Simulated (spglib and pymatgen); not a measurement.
Eu8In3: triclinic, a = 9.9272 Å, b = 9.9801 Å, c = 10.0749 Å, α = 99.13°, β = 101.19°, γ = 119.48°.

Give the spacings of the planes (1 -1 1) and (3 -2 1) and the angle between them.

d(1 -1 1) = 6.280 Å, d(3 -2 1) = 2.919 Å, angle between normals 23.0°; both lie in the zone [121].

Compute d for (3 0 -2) and (313) and their interplanar angle.

d(3 0 -2) = 2.776 Å, d(313) = 1.594 Å, angle between normals 65.1°; both lie in the zone [2 -15 3].

Give the spacings of the planes (130) and (0 -1 3) and the angle between them.

d(130) = 2.274 Å, d(0 -1 3) = 3.282 Å, angle between normals 92.2°; both lie in the zone [9 -3 -1].

The structure is the DFT-relaxed one (GGA, GGA+U or r2SCAN) of Materials Project entry mp-1192827. (spglib and pymatgen; tolerance 0.01 Å.)
